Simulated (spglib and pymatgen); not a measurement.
Space group P2₁/c (No. 14); a = 7.675 Å, b = 5.515 Å, c = 7.663 Å, α = γ = 90.00°, β = 100.32°

| atom | site | symmetry | x | y | z |
|---|---|---|---|---|---|
| Nd | 4e | 1 | 0.1504 | 0.2259 | 0.3990 |
| Sb | 4e | 1 | 0.6633 | 0.2317 | 0.3017 |
| O | 4e | 1 | 0.1204 | 0.5233 | 0.1730 |
| O | 4e | 1 | 0.6670 | 0.3592 | 0.0552 |
| O | 4e | 1 | 0.1723 | 0.9967 | 0.1291 |
| O | 4e | 1 | 0.4397 | 0.4117 | 0.2975 |

Q: List all atoms of the conventional cell.

A: 24 atoms, in fractional coordinates:

| atom | x | y | z |
|---|---|---|---|
| Nd | 0.1504 | 0.2259 | 0.3990 |
| Nd | 0.1504 | 0.2741 | 0.8990 |
| Nd | 0.8496 | 0.7259 | 0.1010 |
| Nd | 0.8496 | 0.7741 | 0.6010 |
| Sb | 0.3367 | 0.7317 | 0.1983 |
| Sb | 0.3367 | 0.7683 | 0.6983 |
| Sb | 0.6633 | 0.2317 | 0.3017 |
| Sb | 0.6633 | 0.2683 | 0.8017 |
| O | 0.1204 | 0.5233 | 0.1730 |
| O | 0.1204 | 0.9767 | 0.6730 |
| O | 0.8796 | 0.0233 | 0.3270 |
| O | 0.8796 | 0.4767 | 0.8270 |
| O | 0.3330 | 0.6408 | 0.9448 |
| O | 0.3330 | 0.8592 | 0.4448 |
| O | 0.6670 | 0.1408 | 0.5552 |
| O | 0.6670 | 0.3592 | 0.0552 |
| O | 0.1723 | 0.5033 | 0.6291 |
| O | 0.1723 | 0.9967 | 0.1291 |
| O | 0.8277 | 0.0033 | 0.8709 |
| O | 0.8277 | 0.4967 | 0.3709 |
| O | 0.4397 | 0.0883 | 0.7975 |
| O | 0.4397 | 0.4117 | 0.2975 |
| O | 0.5603 | 0.5883 | 0.7025 |
| O | 0.5603 | 0.9117 | 0.2025 |

Structure: Materials Project mp-13195, relaxed with DFT. By spglib and pymatgen, symprec 0.01 Å.
